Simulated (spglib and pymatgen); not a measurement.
The cell below is in an arbitrary setting: basis, origin, orientation and order of atoms are not standard.

```xyz
32
Lattice="0.0000 -10.2618 0.0000 7.3426 0.0000 0.0000 -6.7530 10.2618 11.3551" Properties=species:S:1:pos:R:3 pbc="T T T"
As    -0.9091     8.9090     9.9352
As    -1.2384     3.4887    10.8618
As     0.0113    -3.6463     7.1998
As    -1.5896    -3.7007     3.5037
As     2.4674    -3.9901     4.2577
As     0.0212    -5.4031     0.5446
As    -1.9189     1.1408     4.4303
As    -5.2954     3.7781    10.1078
As     3.9038    -5.0706     2.4659
As     3.3878    -1.6966     1.5223
As    -4.9661    -1.6422     9.1813
As    -3.3553     0.0602     6.2221
As     2.1381     1.4302     5.1843
As    -2.8394     3.4343     7.1657
As     0.5273    -0.2722     8.1434
As     0.5371    -8.7772     1.4882
S     -1.4338     3.0844     5.4443
S     -6.2921     8.5067    11.0208
S      0.0876     3.3758     9.0223
S      3.3949    -3.8310     0.7251
S     -1.3942     6.9654     8.9212
S      1.9823    -2.0465     3.2437
S      0.5301    -6.6427     2.2853
S     -2.8464     1.2999     7.9629
S      5.4509    -1.7469     2.4239
S     -2.9156    -3.5878     5.3432
S      0.0184    -1.5119     6.4027
S      3.4641     1.5431     3.3447
S      2.0744     6.6657     8.1014
S      2.4401     3.3840     6.2641
S      5.8166    -8.7269     0.5866
S     -4.8103     1.8345    11.1218
```

Problem. Find the space group, the conventional cell and the occupied Wyckoff positions.

Solution. Monoclinic, point group 2/m, Pearson symbol mP32; the primitive cell holds 32 atoms. Sites, in one of the equivalent choices of origin:

Space group P2₁/c (No. 14); a = 7.343 Å, b = 10.262 Å, c = 13.211 Å, α = 90.00°, β = 120.74°, γ = 90.00°

```
atom  site  symmetry       x       y       z
----  ----  --------  ------  ------  ------
As      4e         1  0.6955  0.3450  0.0015
As      4e         1  0.1781  0.1497  0.1760
As      4e         1  0.2083  0.6215  0.2576
As      4e         1  0.8422  0.0162  0.0846
S       4e         1  0.0495  0.3401  0.0809
S       4e         1  0.1465  0.1607  0.3380
S       4e         1  0.6435  0.3109  0.1531
S       4e         1  0.3681  0.8630  0.0687
```

Coordinates from mp-542604 of the Materials Project (computed, not measured). By spglib and pymatgen, symprec 0.01 Å.
